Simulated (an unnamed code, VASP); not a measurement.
# Cross-check of Ni2N between VASP and the unnamed code

One calculation is typed for both programs; each brings its own data sets and cutoff. How far apart do they land? The cell is invented: other elements were put on sites of a known structure type. It may not be a known or stable phase. The cell is taken from a series of VASP runs on this material, whose earlier steps may have relaxed, scaled or displaced it; both programs get it as it stands.

Program: the unnamed code. Level of theory: plane waves, with VASP 6.6.1 beside it; band structure at PBEsol with D3(BJ), DFT+U, single point at PBEsol with D3(BJ), DFT+U and band structure at r2SCAN, DFT+U. Results are calculated unless marked as measured.

## 1. Starting point

Symmetry: P-3m1, No. 164, trigonal system. Conventional cell: a = 2.746 Å, b = 2.746 Å, c = 3.938 Å, α = 90.00°, β = 90.00°, γ = 120.00°. Nearest to Ni lie 3 N at 1.88 Å. Nearest to N lie 6 Ni at 1.88 Å. Farther neighbours and most contacts between anions are not listed.

## 2. The unnamed code: band structure, PBEsol with D3(BJ), DFT+U

The unnamed code runs on its default PAW (the set named soft_2) files.

A single point gives forces, pressure and levels at one fixed geometry, so differences don't come from the geometry; what else differs is listed under the comparison.

The input, input.yaml:

```yaml
crystal:
  lattice:
    - [2.746449359, 0.0, 0.0]
    - [-1.3732246795, 2.3784949187, 0.0]
    - [0.0, 0.0, 3.9377165014]
  atoms:
    - { symbol: Ni, position: [0.66666667, 0.33333333, 0.7423674599], spin: 0.539 }
    - { symbol: Ni, position: [0.33333333, 0.66666667, 0.2576325401], spin: -0.539 }
    - { symbol: "N", position: [0.0, 0.0, 0.0] }
hamiltonian:
  xc: pbesol
  pseudopotentials: { kind: paw }
  dispersion: d3bj
  hubbard: { sites: [{ species: Ni, l: d, u_eff: 4.5 }] }
magnetization:
  spin_polarized: true
kpoints:
  mp_grid: { grid: [8, 8, 5] }
  band_path:
    path:
      - [0.0, 0.0, 0.0]
      - [0.13333, 0.0, 0.0]
      - [0.3, 0.0, 0.0]
      - [0.46667, 0.0, 0.0]
      - [0.46667, 0.06667, 0.0]
      - [0.41111, 0.17778, 0.0]
      - [0.35556, 0.28889, 0.0]
      - [0.28889, 0.28889, 0.0]
      - [0.17778, 0.17778, 0.0]
      - [0.06667, 0.06667, 0.0]
      - [0.0, 0.0, 0.03333]
      - [0.0, 0.0, 0.2]
      - [0.0, 0.0, 0.36667]
      - [0.0, 0.0, 0.5]
      - [0.16667, 0.0, 0.5]
      - [0.3, 0.0, 0.5]
      - [0.46667, 0.0, 0.5]
      - [0.46667, 0.06667, 0.5]
      - [0.41111, 0.17778, 0.5]
      - [0.35556, 0.28889, 0.5]
      - [0.28889, 0.28889, 0.5]
      - [0.17778, 0.17778, 0.5]
      - [0.06667, 0.06667, 0.5]
      - [0.5, 0.0, 0.46667]
      - [0.5, 0.0, 0.3]
      - [0.5, 0.0, 0.13333]
      - [0.33333, 0.33333, 0.0]
      - [0.33333, 0.33333, 0.16667]
      - [0.33333, 0.33333, 0.33333]
      - [0.33333, 0.33333, 0.5]
    npoints: 1
scf:
  occupations: { method: gaussian, width: 0.05 }
  n_extra_bands: 7
output:
  forces: true
  stress: true
  eigenvalues: true
  write_density: true
  write_potential: true
  elf: true
  volumetric_format: npy
```

On the command line:

```console
> dft run input.yaml --threads 2 --pin off --max-ram 4608MiB --backend cpu --events-out ev --progress --plain --runs-dir out
```

Numbers of over 12 decimals in the logs are rounded to 6 here.

Log:

```text
Ni: projections on atomic orbitals take those of the free atom [Ne] 3s2 3p6 3d8 4s2, of charge +0.00 (hamiltonian.pseudopotentials.projection_atoms); the dataset's partial waves leave at most 1.6e-6 of an orbital's norm unspanned inside its sphere
N: projections on atomic orbitals take those of the free atom [He] 2s2 2p3, of charge +0.00 (hamiltonian.pseudopotentials.projection_atoms); the dataset's partial waves leave at most 9.3e-9 of an orbital's norm unspanned inside its sphere
scf.n_extra_bands = 7 over 21 filled bands (N_el = 41.0): the run solves 28 bands
Engine: dft, aarch64-unknown-linux-gnu
Pseudopotentials: kind: paw
Pseudopotential: Ni, paw, valence charge 18, recommended cutoff 420 eV (normal), Ni.paw
Pseudopotential: N, paw, valence charge 5, recommended cutoff 420 eV (normal), N.paw
Functional definition: PBEsol
  exchange = pbesol_x
  correlation = pbesol_c
Crystal: 3 atoms, lattice volume = 25.723 Å³
Basis set: ecut = 420 eV, 487 PW (Γ), exchange–correlation on 40×40×54 points (8 copies of the dense FFT grid, shifted against one another)
Bands: 28, of which v1, the nominal top of the filled ones, is band 21 counted from 1 (20 counted from 0)
Symmetry: 6 space group operations
Space group: P3m1 (ITA 156), of the structure as read, at distance tolerance 3.0e-5 Å
Magnetic group: BNS 164.87 (UNI 1317), of the structure as read, at distance tolerance 3.0e-5 Å
k-points: 40 of 320 (time reversal used)
Non-local potential: Ni, projectors of the file, l = 0: 3, l = 1: 2, l = 2: 3, l = 3: 1
Non-local potential: N, projectors of the file, l = 0: 2, l = 1: 2, l = 2: 1
PAW form: soft (Blöchl's): semilocal exchange-correlation on the pseudo side does not see the compensation charge
PAW frozen core: Ni, regenerated for the run's functional, and the local potential with it (the file was generated under x = pbe(κ = 0.804, μ = 0.219515), c = pbe(β = 0.066725))
PAW frozen core: N, regenerated for the run's functional, and the local potential with it (the file was generated under x = pbe(κ = 0.804, μ = 0.219515), c = pbe(β = 0.066725))
PAW one-centre angular grid: Ni, 590 points (default); XC on 64 Gauss nodes
PAW one-centre angular grid: N, 110 points (default); XC on 64 Gauss nodes
Initial density: superposition of atomic densities (chi_scale 0.1, normalization cell, long waves kept (reshape's long-wave potential 0.04 eV rms))
Starting moments: Σ|m| = 1.078 μB on 2 of 3 sites
Starting magnetic order: antiferromagnet; an inversion exchanges its spin sublattices: spin-degenerate at every k-point
Initial wavefunctions: pseudopotential atomic-orbital guess
Functional: x = pbesol(κ = 0.804, μ = 0.123457), c = pbesol(β = 0.046)
SCF iter   1: F=—  HF=-11984.801156 eV  |F-HF|=—  |Δ(HF+E_count)|=         —  Δρ=1.12e-1 (↑1.12e-1 ↓1.12e-1)  dr2=9.43e0  dr2_m=2.54e-1  M=-0.000 μB ∫|m|=0.512 μB  β_m=0.30  ethr=3.10e-3  ⟨swp⟩=5.5  Hψ=8245  notcnv=0  defer=41
preconditioner: auto → none  [insulator: Δε(μ)=0.065 eV  Ē_g=14.406 eV  σ=0.050 eV  W_gap=0.62  n_scr=8 (ndim 8)  ℏωp=36.6 eV  f_vac=0.000  D(μ)=1.06/eV (n_scr^D=8)  ε∞_Penn≈7.5]
SCF iter   2: F=—  HF=-11984.649119 eV  |F-HF|=—  |Δ(HF+E_count)|=   1.52e-1  Δρ=8.60e-2 (↑8.60e-2 ↓8.60e-2)  dr2=4.83e0  dr2_m=1.61e-2  M=0.000 μB ∫|m|=0.805 μB  β_m=0.30  ethr=3.10e-3  ⟨swp⟩=3.0  Hψ=5190  notcnv=0  defer=188
SCF iter   3: F=—  HF=-11983.957036 eV  |F-HF|=—  |Δ(HF+E_count)|=   6.92e-1  Δρ=2.36e-2 (↑2.36e-2 ↓2.36e-2)  dr2=9.48e-2  dr2_m=2.91e-2  M=-0.000 μB ∫|m|=0.693 μB  β_m=0.30  ethr=3.10e-3  ⟨swp⟩=3.1  Hψ=4170  notcnv=0  defer=180
SCF iter   4: F=—  HF=-11984.044464 eV  |F-HF|=—  |Δ(HF+E_count)|=   8.74e-2  Δρ=1.19e-2 (↑1.18e-2 ↓1.19e-2)  dr2=4.55e-2  dr2_m=1.87e-2  M=0.000 μB ∫|m|=0.682 μB  β_m=0.30  ethr=2.31e-4  ⟨swp⟩=2.1  Hψ=3318  notcnv=0  defer=188
SCF iter   5: F=—  HF=-11984.096446 eV  |F-HF|=—  |Δ(HF+E_count)|=   5.20e-2  Δρ=6.73e-3 (↑6.73e-3 ↓6.36e-3)  dr2=1.39e-3  dr2_m=8.15e-3  M=-0.000 μB ∫|m|=0.698 μB  β_m=1.00  ethr=1.11e-4  ⟨swp⟩=2.0  Hψ=2456  notcnv=0  defer=188
SCF iter   6: F=—  HF=-11984.129200 eV  |F-HF|=—  |Δ(HF+E_count)|=   3.28e-2  Δρ=3.42e-3 (↑3.42e-3 ↓1.92e-3)  dr2=4.41e-3  dr2_m=3.93e-4  M=0.003 μB ∫|m|=0.717 μB  β_m=1.00  ethr=3.40e-6  ⟨swp⟩=2.0  Hψ=3751  notcnv=0  defer=188
SCF iter   7: F=—  HF=-11984.147970 eV  |F-HF|=—  |Δ(HF+E_count)|=   1.88e-2  Δρ=2.42e-3 (↑2.06e-3 ↓2.42e-3)  dr2=2.34e-3  dr2_m=3.09e-4  M=-0.000 μB ∫|m|=0.733 μB  β_m=1.00  ethr=3.40e-6  ⟨swp⟩=1.9  Hψ=2662  notcnv=0  defer=188
SCF iter   8: F=—  HF=-11984.158516 eV  |F-HF|=—  |Δ(HF+E_count)|=   1.05e-2  Δρ=1.27e-3 (↑9.99e-4 ↓1.27e-3)  dr2=6.31e-4  dr2_m=1.46e-4  M=-0.000 μB ∫|m|=0.744 μB  β_m=1.00  ethr=3.40e-6  ⟨swp⟩=2.0  Hψ=3375  notcnv=0  defer=188
SCF iter   9: F=—  HF=-11984.164670 eV  |F-HF|=—  |Δ(HF+E_count)|=   6.15e-3  Δρ=1.49e-3 (↑1.49e-3 ↓1.44e-3)  dr2=2.67e-4  dr2_m=4.10e-4  M=-0.000 μB ∫|m|=0.762 μB  β_m=1.00  ethr=1.54e-6  ⟨swp⟩=2.0  Hψ=2967  notcnv=0  defer=188
SCF iter  10: F=—  HF=-11984.168490 eV  |F-HF|=—  |Δ(HF+E_count)|=   3.82e-3  Δρ=1.22e-3 (↑1.22e-3 ↓1.11e-3)  dr2=1.62e-5  dr2_m=3.14e-4  M=0.000 μB ∫|m|=0.778 μB  β_m=1.00  ethr=6.51e-7  ⟨swp⟩=2.1  Hψ=3180  notcnv=0  defer=188
[...]
spin-set hold released at iteration 25 (site moments' squared step at or under half its running peak, from the soft ceiling on): the magnetisation degrees of freedom join the quasi-Newton model from the next iteration; the mixer history was flushed
SCF iter  26: F=—  HF=-11984.184097 eV  |F-HF|=—  |Δ(HF+E_count)|=   5.42e-4  Δρ=1.35e-3 (↑1.35e-3 ↓1.28e-3)  dr2=5.81e-4  dr2_m=2.05e-4  M=0.000 μB ∫|m|=1.021 μB  β_m=0.34  ethr=3.94e-8  ⟨swp⟩=3.0  Hψ=4662  notcnv=0  defer=186
SCF iter  27: F=—  HF=-11984.184591 eV  |F-HF|=—  |Δ(HF+E_count)|=   4.94e-4  Δρ=2.07e-3 (↑1.78e-3 ↓2.07e-3)  dr2=7.64e-4  dr2_m=6.50e-4  M=-0.001 μB ∫|m|=1.035 μB  β_m=0.17  ethr=3.94e-8  ⟨swp⟩=3.0  Hψ=4488  notcnv=0  defer=186
SCF iter  28: F=—  HF=-11984.184843 eV  |F-HF|=—  |Δ(HF+E_count)|=   2.52e-4  Δρ=2.10e-3 (↑2.10e-3 ↓1.29e-3)  dr2=1.69e-4  dr2_m=6.68e-4  M=0.001 μB ∫|m|=1.042 μB  β_m=0.75  ethr=3.94e-8  ⟨swp⟩=2.5  Hψ=3808  notcnv=0  defer=186
SCF iter  29: F=—  HF=-11984.185678 eV  |F-HF|=—  |Δ(HF+E_count)|=   8.35e-4  Δρ=3.41e-3 (↑1.30e-3 ↓3.41e-3)  dr2=1.75e-3  dr2_m=1.10e-3  M=-0.003 μB ∫|m|=1.064 μB  β_m=0.27  ethr=3.94e-8  ⟨swp⟩=2.3  Hψ=3840  notcnv=0  defer=186
SCF iter  30: F=—  HF=-11984.185942 eV  |F-HF|=—  |Δ(HF+E_count)|=   2.64e-4  Δρ=1.76e-3 (↑1.75e-3 ↓1.76e-3)  dr2=2.15e-4  dr2_m=6.42e-4  M=-0.000 μB ∫|m|=1.078 μB  β_m=0.19  ethr=3.94e-8  ⟨swp⟩=2.5  Hψ=3841  notcnv=0  defer=186
SCF iter  31: F=—  HF=-11984.186344 eV  |F-HF|=—  |Δ(HF+E_count)|=   4.02e-4  Δρ=5.37e-4 (↑5.24e-4 ↓5.37e-4)  dr2=1.96e-5  dr2_m=5.40e-5  M=0.000 μB ∫|m|=1.102 μB  β_m=0.38  ethr=3.94e-8  ⟨swp⟩=2.4  Hψ=3868  notcnv=0  defer=186
SCF iter  32: F=—  HF=-11984.187353 eV  |F-HF|=—  |Δ(HF+E_count)|=   1.01e-3  Δρ=1.68e-4 (↑1.68e-4 ↓1.55e-4)  dr2=7.72e-6  dr2_m=1.95e-6  M=0.000 μB ∫|m|=1.173 μB  β_m=0.77  ethr=3.94e-8  ⟨swp⟩=3.1  Hψ=4522  notcnv=0  defer=186
SCF iter  33: F=—  HF=-11984.187400 eV  |F-HF|=—  |Δ(HF+E_count)|=   4.73e-5  Δρ=7.91e-5 (↑7.91e-5 ↓6.77e-5)  dr2=3.17e-6  dr2_m=1.42e-7  M=0.000 μB ∫|m|=1.189 μB  β_m=0.89  ethr=1.88e-8  ⟨swp⟩=2.0  Hψ=3969  notcnv=0  defer=186
SCF iter  34: F=—  HF=-11984.187399 eV  |F-HF|=—  |Δ(HF+E_count)|=   4.90e-7  Δρ=2.63e-5 (↑2.34e-5 ↓2.63e-5)  dr2=4.19e-9  dr2_m=1.45e-7  M=0.000 μB ∫|m|=1.186 μB  β_m=0.94  ethr=2.44e-10  ⟨swp⟩=11.8  Hψ=16467  notcnv=0
SCF iter  35: F=-11984.187400 eV  HF=-11984.187400 eV  |F-HF|=2.88e-9  |Δ(HF+E_count)|=   2.32e-7  Δρ=5.27e-6 (↑5.27e-6 ↓2.66e-6)  dr2=4.41e-9  dr2_m=2.70e-9  M=0.000 μB ∫|m|=1.188 μB  ethr=1.02e-11  ⟨swp⟩=8.9  Hψ=14623  notcnv=0
SCF 1 converged in 35 iterations: F = -11984.187400 eV  dr2 = 4.41e-9
  greatest PAW one-centre occupation: 1.002 electrons in one spin orbital (limit 2), on the Ni atom at site 0 (counted from 0), in its partial waves of l = 1
NSCF: frozen V_eff on 30 k-points
SCF converged after 35 iterations
Magnetization: 0.0002 μB (20.5001 up, 20.4999 down)
Absolute magnetization: 1.1877 μB (∫|ρ↑−ρ↓|, with the PAW one-centre terms)
Spin contamination: 0.3954 ħ² per cell (⟨S²⟩ above its minimum at these occupations)
Per-site moments (μB) at R_I (Å): [(0.522507, 0.776498), (-0.522333, 0.776498), (1.6176505907737515e-5, 0.776498)]
Free energy (F): -11984.187400 eV
Harris-Foulkes:  -11984.187400 eV  (|F-HF|=2.88e-9)
Internal energy: -11984.184889 eV  (E = F + TS)
E sigma→0 (E₀):  -11984.186144 eV
Entropy (-TS):   -0.002511 eV (-0.837 meV/atom)
Fermi energy:    18.328371 eV
--- Per-component energies (eV) ---
  E_band       = -537.851009
  E_kinetic    = 701.572038
  E_local      = -7155.968419  (includes V_loc(G=0)·N_el)
  E_nonlocal   = 1332.107547
  E_hartree    = 2994.649353
  E_xc         = -229.251058
  E_vxc        = -295.775746  (∫ρ·V_xc dr)
  E_hubbard    = 4.082840  (on-site DFT+U / exact-exchange correction)
  E_vhub       = -31.163147  (the Hubbard potential's part of the band-sum identity)
  E_paw        = -3319.477685  (= ΣΔE_a)
  E_vpaw       = -1077.928105  (= ΣTr[D̂ρ^β])
  E_aug_tail   = 0.000965  (compensation charges beyond the density's cutoff)
  E_ewald      = -6311.328721
  E_disp       = -0.994425  (pairwise vdW)
  E_core_change = 0.422677  (= ΣΔE_core)
  E_smearing   = -0.002511  (= −TS)
  E_closure    = -0.000000  (closes the sum)
  Σ components = -11984.187400   (vs F -11984.187400, Δ=0.00e0)
--- Forces (eV/Å), atoms counted from 1 ---
  atom   1  Ni    -0.00000000    -0.00000000    -0.77002677
  atom   2  Ni     0.00000000     0.00000000     0.76991801
  atom   3  N      0.00000000     0.00000000     0.00012175
  max |Σ_I F_I| component: 1.30e-5 eV/Å
--- Stress (GPa, compression-positive) ---
       17.093291       0.000000       0.000000
        0.000000      17.093291       0.000000
        0.000000       0.000000      17.418213
  P = ⅓ Tr σ = 17.2016 GPa (172.016 kbar)
--- Band table (eV; the first three rows and the last of 80) ---
  k-point 0 ↑: bands = [... 17 lower, 15.2771, 15.8287, 15.8287, 17.5800, 21.0467, 21.0467, 27.5827, 30.3559, ... 3 higher]
  k-point 1 ↑: bands = [... 17 lower, 15.3989, 16.1309, 16.1309, 18.5824, 20.8366, 20.8366, 26.6117, 31.2460, ... 3 higher]
  k-point 2 ↑: bands = [... 17 lower, 15.6935, 16.4818, 16.4818, 20.0378, 20.4710, 20.4710, 25.3003, 32.8227, ... 3 higher]
  k-point 39 ↓: bands = [... 17 lower, 16.0642, 16.7327, 17.3671, 18.0442, 19.2895, 22.6779, 24.4887, 28.2809, ... 3 higher]
Occupation matrices written to <dir>
```

The job ended after 23 s (2 threads of Arm Neoverse N1, shared host; peak memory 0.37 GiB; 44 s of CPU time).

Reading the cycles: dr2 is the Hartree energy of the density residual (eV), the measure of convergence; HF is the Harris–Foulkes estimate of the energy, which meets the free energy F at convergence.

(Part 1 of 3 ends here.)

[Lines on the potential files, build, host, timing and source positions are cut from VASP's logs without a mark.]

[Logs are printed without paths, hosts, clocks, repeated set-up lines and the standing remarks that a program may print on its own settings, such as how far it seeks lower states.]

[Hosts, paths, dates, database ids (printed as entryN), source tags and the programs' standing remarks are cut or masked in the printed files.]
